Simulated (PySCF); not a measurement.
Gas-phase reaction: 2 HCN ⇌ 2 N + C2H2 (acetylene)

Energies from PySCF, thermal terms from the rigid-rotor harmonic-oscillator model, ideal gas at 1 bar. The comparison is the NASA 1993 polynomial table, which mixes measured and estimated data. † marks an energy on the PBE0/def2-TZVP geometry and frequencies; other levels use their own. MP2 freezes the core. 6-31G* has spherical d functions here. Open shells (unrestricted): N (multiplicity 4); the rest are closed-shell singlets. B3LYP is the form with VWN-RPA correlation. MP2 isn't extrapolated to the basis-set limit.

Levels: a) MP2/def2-TZVPP†; b) LDA/def2-TZVP†; c) PBE/def2-TZVP†; d) HF/def2-TZVP†; e) B3LYP/6-31G*.

Problem. Order the levels by the distance of their ΔH°(298 K) from the table for this reaction, closest first.

Solution. e (+4 kJ), a (+16 kJ), c (+78 kJ), b (+178 kJ), d (-476 kJ)

The table gives 904 kJ. The order holds for this reaction alone, and for the 1993 entries, some of which have been revised since.
